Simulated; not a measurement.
## Convergence study of the plane-wave cutoff for MgBr₂ (P3m1, 3 atoms in the cell)

```xyz
3
Lattice="3.8382 0.0000 0.0000 -1.9191 3.3240 0.0000 0.0000 0.0000 6.3699" Properties=species:S:1:pos:R:3 pbc="T T T"
Mg     0.0000     0.0000     0.0500
Br     0.0000     2.2160     1.4872
Br     1.9191     1.1080     4.8827
```

Level of theory: LDA (PW92), default PAW files made with PBE (plane waves).

Base settings: basis.ecutwfc = 30.9 Ry; kpoints.mp_grid.grid = 8 8 4; hamiltonian.xc = lda; hamiltonian.pseudopotentials = {kind: paw} (the program's default PAW files); scf.occupations.method = fixed.

The second cell is the first with its lattice scaled by 0.98.

The mesh stays at the base's, so the ladder's end is converged at best in this setting alone.

The first pressure column holds the program's estimate of the finite-basis (Pulay) stress, which hides part of the cutoff error; the other is without it.

Only quantities that move along the ladder and can be compared are tabulated.

The count of work is k-points × plane waves × bands × iterations; it is no time. 

The starting cell comes from a database of computed structures (which also holds hypothetical and non-ambient phases and stackings), without a prior relaxation at this level. Its lattice was rescaled by up to half a per cent. One atom was moved a little off its site on purpose.

| basis.ecutwfc | free energy less the last step's (meV/atom) | energy of the compressed cell less the first (meV/atom) | pressure (GPa) | pressure without the Pulay estimate (GPa) | largest difference of a force vector from the last step's (eV/Å) | count of work / last |
|---|---|---|---|---|---|---|
| 10.7 Ry | 8560.58 | -75.17 | -5.84 | -188.85 | 0.579 | 0.062 |
| 12.5 Ry | 3513.10 | 2.20 | -1.87 | -86.24 | 0.114 | 0.066 |
| 14 Ry | 1713.58 | 1.54 | -1.92 | -46.91 | 0.045 | 0.085 |
| 15.4 Ry | 881.10 | -6.09 | -1.75 | -27.40 | 0.022 | 0.093 |
| 16.9 Ry | 424.02 | -6.57 | -1.65 | -15.64 | 0.005 | 0.11 |
| 18.4 Ry | 198.16 | -4.66 | -1.66 | -9.11 | 0.009 | 0.12 |
| 21.7 Ry | 32.14 | -4.53 | -1.62 | -3.23 | 0.003 | 0.16 |
| 24.6 Ry | 5.94 | -4.48 | -1.60 | -1.91 | 0.001 | 0.19 |
| 27.9 Ry | 1.94 | -4.49 | -1.60 | -1.64 | 0.001 | 0.23 |
| 30.9 Ry | 1.30 | -4.51 | -1.61 | -1.63 | 0.000 | 0.27 |
| 33.8 Ry | 0.76 | -4.52 | -1.61 | -1.63 | 0.000 | 0.30 |
| 37.1 Ry | 0.36 | -4.53 | -1.61 | -1.62 | 0.000 | 0.35 |
| 41.5 Ry | 0.18 | -4.53 | -1.61 | -1.61 | 0.000 | 0.43 |
| 46.3 Ry | 0.12 | -4.54 | -1.61 | -1.61 | 0.000 | 0.50 |
| 54 Ry | 0.04 | -4.54 | -1.61 | -1.61 | 0.000 | 0.63 |
| 61.7 Ry | 0.01 | -4.54 | -1.61 | -1.61 | 0.000 | 0.76 |
| 74.2 Ry | 0.00 | -4.54 | -1.61 | -1.61 | 0.000 | 1.0 |

Coarsest basis.ecutwfc that holds the pressure within 0.1 GPa of the last step, with all finer ones: 16.9 Ry, at 0.11 of the last step's count of work; the step before is off by 0.14 GPa.

Coarsest basis.ecutwfc that holds the pressure without the Pulay estimate within 1 GPa of the last step, with all finer ones: 24.6 Ry, at 0.19 of the last step's count of work; the step before is off by 1.6 GPa.

Coarsest basis.ecutwfc that holds the forces within 0.02 eV/Å of the last step, with all finer ones: 16.9 Ry, at 0.11 of the last step's count of work; the step before is off by 0.022 eV/Å.

The energy difference between the two cells stays within 1 meV/atom of the last step's from 18.4 Ry on, the total only from 33.8 Ry on: much of the error is common to both cells and cancels.

At the lowest cutoff the pressure without the Pulay estimate lies 187 GPa under the last step's, the usual sign of Pulay stress in an incomplete plane-wave basis.

Keys are those of the program.
